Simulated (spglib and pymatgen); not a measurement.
## NaYbSiO4: one structure

```cif
data_Na4O16Si4Yb4
_chemical_formula_sum 'Na4 Yb4 Si4 O16'
_space_group_name_H-M_alt 'P 1'
_space_group_IT_number 1
_cell_length_a 11.38799
_cell_length_b 6.52837
_cell_length_c 5.24132
_cell_angle_alpha 90.000
_cell_angle_beta 90.000
_cell_angle_gamma 90.000
loop_
_space_group_symop_operation_xyz
  'x, y, z'
loop_
_atom_site_label
_atom_site_type_symbol
_atom_site_fract_x
_atom_site_fract_y
_atom_site_fract_z
_atom_site_occupancy
Na1 Na 0.00000 0.50000 0.00000 1
Na2 Na 0.50000 0.50000 0.50000 1
Na3 Na 0.50000 0.00000 0.50000 1
Na4 Na 0.00000 0.00000 0.00000 1
Yb1 Yb 0.77860 0.75000 0.49824 1
Yb2 Yb 0.22140 0.25000 0.50176 1
Yb3 Yb 0.72140 0.25000 0.99824 1
Yb4 Yb 0.27860 0.75000 0.00176 1
Si1 Si 0.60280 0.75000 0.93957 1
Si2 Si 0.39720 0.25000 0.06043 1
Si3 Si 0.89720 0.25000 0.43957 1
Si4 Si 0.10280 0.75000 0.56043 1
O1 O 0.66851 0.55252 0.80262 1
O2 O 0.33149 0.44748 0.19738 1
O3 O 0.83149 0.44748 0.30262 1
O4 O 0.16851 0.55252 0.69738 1
O5 O 0.16851 0.94748 0.69738 1
O6 O 0.83149 0.05252 0.30262 1
O7 O 0.33149 0.05252 0.19738 1
O8 O 0.66851 0.94748 0.80262 1
O9 O 0.96686 0.75000 0.66835 1
O10 O 0.03314 0.25000 0.33165 1
O11 O 0.53314 0.25000 0.16835 1
O12 O 0.46686 0.75000 0.83165 1
O13 O 0.61087 0.75000 0.24906 1
O14 O 0.38913 0.25000 0.75094 1
O15 O 0.88913 0.25000 0.74906 1
O16 O 0.11087 0.75000 0.25094 1
```

Problem. Reduce this cell to its standard setting and name the space group.

Solution. Orthorhombic, point group mmm, Pearson symbol oP28; the primitive cell holds 28 atoms. Sites, in one of the equivalent choices of origin:

Space group Pnma (No. 62); a = 11.3880 Å, b = 6.5284 Å, c = 5.2413 Å, α = β = γ = 90.00°

```csv
atom,site,symmetry,x,y,z
Na,4a,-1,0.0000,0.0000,0.0000
Yb,4c,.m.,0.2214,0.2500,0.5018
Si,4c,.m.,0.3972,0.2500,0.0604
O,8d,1,0.3315,0.0525,0.1974
O,4c,.m.,0.0331,0.2500,0.3317
O,4c,.m.,0.1109,0.7500,0.2509
```

Coordinates from mp-1192434 of the Materials Project (computed, not measured). (spglib and pymatgen; tolerance 0.01 Å.)
